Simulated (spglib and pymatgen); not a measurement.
Simulated powder pattern, Cu Kα1, λ = 1.54056 Å (kinematic, ideal powder, no thermal factors, no anomalous dispersion; the 14 strongest lines at most, above 1 %, up to 2θ = 90°):

```
2θ (°)  I/Imax (%)
------  ----------
15.11           27
26.05           45
26.89          100
27.16           27
29.84           82
30.50           66
31.46           62
34.42           30
41.41           29
41.85           21
46.47           26
47.83           23
47.99           20
60.01           20
```

Problem. Which structure gives this pattern?
(A) SrZn5, Pnma (No. 62), a = 12.9167 Å, b = 5.2692 Å, c = 6.6193 Å, α = β = γ = 90.00°
(B) Sr3Li2, P4₂/mnm (No. 136), a = b = 9.8013 Å, c = 8.7811 Å, α = β = γ = 90.00°
(C) Sr7Ag3, P6₃mc (No. 186), a = b = 11.3644 Å, c = 7.2884 Å, α = β = 90.00°, γ = 120.00°
(D) SrI2, Pbca (No. 61), a = 7.9938 Å, b = 15.4935 Å, c = 8.2903 Å, α = β = γ = 90.00°

Solution. C, Sr7Ag3, P6₃mc (No. 186), a = b = 11.3644 Å, c = 7.2884 Å, α = β = 90.00°, γ = 120.00°

Other candidates: SrZn5, DFT-relaxed, Materials Project mp-1435; Sr3Li2, DFT-relaxed, Materials Project mp-7507; SrI2, DFT-relaxed, Materials Project mp-23181.

The structure is the DFT-relaxed one (GGA, GGA+U or r2SCAN) of Materials Project entry mp-1106092. (spglib and pymatgen; tolerance 0.01 Å.)
